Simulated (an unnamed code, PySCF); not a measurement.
Conformers of C3H5NO (SMILES N#CCCO), B3LYP-D3(BJ)/def2-TZVP minima from an xTB search, which can miss the lowest.
Conformer 1 (charge 0, multiplicity 1, Z-matrix in Å and degrees):
```
C
H 1 1.0918
H 1 1.0929 2 108.04
C 1 1.4578 2 108.83 3 118.41
N 4 1.1501 2 151.43 1 -173.30
C 1 1.5380 2 109.62 3 -120.08
H 6 1.0897 1 108.49 2 59.31
H 6 1.0951 7 108.19 1 -118.76
O 6 1.4113 7 106.36 8 -120.08
H 9 0.9649 6 109.14 7 172.73
```

Correlated levels freeze the cores. CBS: X⁻³ extrapolation of the correlation energy, Hartree–Fock from the larger set. MP2 and its Hartree–Fock in cc-pVQZ are density fitted. Rows in 6-31G* carry no dispersion term and start afresh at each structure (6-31G* with six Cartesian d functions).

Codes used: the unnamed code with Gaussian orbitals; PySCF for 6-31G* rows. Each number belongs to the level named beside it.

Electronic energies of 5 conformers above conformer 1 (kcal/mol):

```csv
level,conformer 1,conformer 2,conformer 3,conformer 4,conformer 5
PBE/def2-TZVPP,0.00,0.96,1.07,1.66,1.95
B3LYP/6-31G*,0.00,1.16,1.14,1.86,2.02
wB97M-V/def2-TZVPP,0.00,0.90,1.34,1.51,2.10
"MP2/CBS(cc-pVTZ, cc-pVQZ) + ΔCCSD(T)/cc-pVTZ",0.00,0.74,1.20,1.41,2.03
```

Task: Give Boltzmann populations at 298.15 K for each level, counting each conformer once and leaving out zero-point, thermal and symmetry terms.

Result: 
Weights exp(−E/RT) with RT = 0.5925 kcal/mol, divided by their sum:
- PBE/def2-TZVPP: 69 %, 14 %, 11 %, 4 %, 3 %
- B3LYP/6-31G*: 73 %, 10 %, 11 %, 3 %, 2 %
- wB97M-V/def2-TZVPP: 70 %, 15 %, 7 %, 5 %, 2 %
- MP2/CBS(cc-pVTZ, cc-pVQZ) + ΔCCSD(T)/cc-pVTZ: 65 %, 19 %, 9 %, 6 %, 2 %
The share of conformer 1 runs from 65 to 73 % over these levels.
